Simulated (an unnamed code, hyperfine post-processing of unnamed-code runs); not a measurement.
# A contact shift by hand: 7Li in Li2FeCoO4

A spin-polarised calculation (DFT, r2SCAN, plane-wave PAW, default files (PAW set soft_2), collinear spin, scalar-relativistic; the unnamed code) with all Fe moments parallel (S = 2.5 each) puts a spin density ρ↑ − ρ↓ of 0.05458 e/Å³, counted along the moments, at one Li nucleus (8 Fe through links of 90° (4) and 170 to 172° (6)). Take g = 2, spin-only moments and Θ = 0 K (a pure Curie law); γ/2π of 7Li is 16.5483 MHz/T.

**Task.** Find the contact field, the hyperfine constant and the contact shift at 330 K and 290 K, supposing that the crystal is a paramagnet with these local moments at both.

1. A spin density ρ_s carries a moment density μB ρ_s, and the contact field is B_c = (2μ₀/3) μB ρ_s. For 1 e/Å³ that is 7.769 T, so B_c = 0.424 T.

2. With H = A S·I summed over the ions, A = γB_c/(2πS) = 16.5483 × 0.424 / 2.5 = 2.81 MHz.

3. In a field B0 the paramagnet reaches only a fraction of saturation, M/M_sat = g μB (S + 1) B0 / [3 k_B (T − Θ)]. At 330 K this is 4.7495e-03 per tesla, or 4.46 % at 9.4 T.

4. The shift is that fraction of B_c over B0, so B0 drops out: δ = 0.424 × 4.7495e-03 × 10⁶ = 2010 ppm at 330 K.

5. At 290 K it scales by (330 − Θ)/(290 − Θ) = 1.138, to 2290 ppm.

6. The sign says that the spin at the nucleus is parallel to the Fe moments, as where half-filled orbitals delocalise onto the site. Over this level and the 1 other of the session's ladder with the same moment and an open gap (any hybrids aside), the field runs from 0.422 to 0.424 T. Spin flips in this cell gave a rough Θ of 36 K, not relied on, which would scale the first shift by 1.12. Orbital and pseudocontact parts are not included.

Measured cost of this study's runs, whether or not they are used above (unnamed code, Li2FeCoO4, 16 atoms), all on 4 threads of Arm Neoverse V1, shared host:

| run | level | k-mesh | cutoff | runs | wall time |
| --- | --- | --- | --- | --- | --- |
| relaxation of atoms and fields at the nuclei | r2SCAN, spin-polarised | 3×4×4 | 500 eV | 1 | 2.9 min |
| SCF and fields at the nuclei | r2SCAN, spin-polarised | 4×4×4 | 500 eV | 2 | 43 s to 1.9 min each |
| SCF and fields at the nuclei | LDA+U, spin-polarised | 4×4×4 | 420 eV | 1 | 25 s |
| SCF and fields at the nuclei | PBEsol, spin-polarised | 4×4×4 | 420 eV | 1 | 29 s |
| SCF and fields at the nuclei (altered settings) | r2SCAN+D4, spin-polarised | 4×4×4 | 500 eV | 1 | 1.7 min |
| SCF and fields at the nuclei (altered settings) | r2SCAN, spin-polarised | 4×4×4 | 500 eV | 1 | 5.1 min |

[Hosts, paths, dates, database ids (printed as entryN), source tags and the programs' standing remarks are cut or masked in the printed files.]
